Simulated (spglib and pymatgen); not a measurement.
Simulated powder pattern, Co Kα, λ = 1.79026 Å (kinematic, ideal powder, no thermal factors, no anomalous dispersion; the 14 strongest lines at most, above 1 %, up to 2θ = 90°):

```
2θ (°)  I/Imax (%)
------  ----------
19.13          8.0
22.06           19
28.21          7.0
34.31          100
35.28          8.5
40.32          3.8
44.99          4.5
46.43          8.2
54.64          3.6
57.22           42
58.34           19
67.42           14
69.46           25
87.15          6.4
```

Q: To which candidate does the pattern belong?
A. ZnCd3S4, P-43m (No. 215), a = b = c = 5.7595 Å, α = β = γ = 90.00°
B. MgZn3S4, P-43m (No. 215), a = b = c = 5.4548 Å, α = β = γ = 90.00°
C. Zn(GaS2)2, I-42m (No. 121), a = b = 5.1946 Å, c = 10.7716 Å, α = β = γ = 90.00°
D. Zn3(GaTe3)2, C2 (No. 5), a = 13.7702 Å, b = 6.0638 Å, c = 8.6645 Å, α = γ = 90.00°, β = 109.34°

A: C, Zn(GaS2)2, I-42m (No. 121), a = b = 5.1946 Å, c = 10.7716 Å, α = β = γ = 90.00°

Other candidates: ZnCd3S4, DFT-relaxed, Materials Project mp-1078780; MgZn3S4, DFT-relaxed, Materials Project mp-1120718; Zn3(GaTe3)2, DFT-relaxed, Materials Project mp-1215666.

The structure is the DFT-relaxed one (GGA, GGA+U or r2SCAN) of Materials Project entry mp-34467. By spglib and pymatgen, symprec 0.01 Å.
